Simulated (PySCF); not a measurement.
Al₄Li, charge -1, multiplicity 1. Atoms are numbered in the order given.

```xyz
5

Al     1.2665    -1.2665    -0.1228
Al     1.2665     1.2665    -0.1228
Al    -1.2665     1.2665    -0.1228
Al    -1.2665    -1.2665    -0.1228
Li     0.0000     0.0000     2.1287
```
Charge -1, spin multiplicity 1.

Coordinates come from a ωB97X-D3(BJ)/def2-SVPD optimisation. A frequency run showed that this geometry is not a minimum.

All values below come from PySCF with PBE/def2-TZVPD.

Gas-phase values at a fixed geometry.

Computed frontier levels, gap, dipole moment and polarisability:
```json
{
  "highest_occupied_level": "-0.14 eV",
  "lowest_empty_level": "0.95 eV",
  "orbital_gap": "1.09 eV",
  "dipole_moment_about_the_centre_of_nuclear_charge": "2.25 D",
  "mean_static_polarisability": "348.4 bohr³ (51.62 Å³)",
  "polarisability_principal_values": "292.6, 376.2, 376.2 bohr³"
}
```
